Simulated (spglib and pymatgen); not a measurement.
This cell was written in a non-standard basis with a shifted origin.

```xyz
4
Lattice="-2.9078 0.0000 0.0000 -1.4539 -0.8394 -6.1273 0.0000 0.0000 18.3819" Properties=species:S:1:pos:R:3 pbc="T T T"
Ag    -2.4158    -0.4523     1.0551
Fe    -2.4158    -0.4523    10.2460
O     -2.4158    -0.4523     3.1562
O     -2.4158    -0.4523    -1.0461
```

Problem. Determine the space group and list the independent atoms.

Solution. Trigonal, point group -3m, Pearson symbol hR4; the primitive cell holds 4 atoms. Sites, in one of the equivalent choices of origin:

Space group R-3m, hexagonal axes (No. 166); a = b = 2.9078 Å, c = 18.3819 Å, α = β = 90.00°, γ = 120.00°

```tsv
atom	site	symmetry	x	y	z
Fe	3b	-3m	0.0000	0.0000	0.5000
Ag	3a	-3m	0.0000	0.0000	0.0000
O	6c	3m	0.0000	0.0000	0.1143
```

Coordinates from mp-19225 of the Materials Project (computed, not measured). (spglib and pymatgen; tolerance 0.01 Å.)
